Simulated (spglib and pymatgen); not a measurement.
Space group P4/nmm, origin choice 1 (No. 129); a = b = 4.003 Å, c = 7.606 Å, α = β = γ = 90.00°

| atom | site | symmetry | x | y | z |
|---|---|---|---|---|---|
| Ho | 2c | 4mm | 0.0000 | 0.5000 | 0.3481 |
| Ti | 2a | -4m2 | 0.0000 | 0.0000 | 0.0000 |
| Si | 2c | 4mm | 0.5000 | 0.0000 | 0.2392 |

Task: Expand the sites to the full conventional cell.

Result: 6 atoms, in fractional coordinates:

```csv
atom,x,y,z
Ho,0.0000,0.5000,0.3481
Ho,0.5000,0.0000,0.6519
Ti,0.0000,0.0000,0.0000
Ti,0.5000,0.5000,0.0000
Si,0.0000,0.5000,0.7608
Si,0.5000,0.0000,0.2392
```

Coordinates from mp-22274 of the Materials Project (computed, not measured). (spglib and pymatgen; tolerance 0.01 Å.)
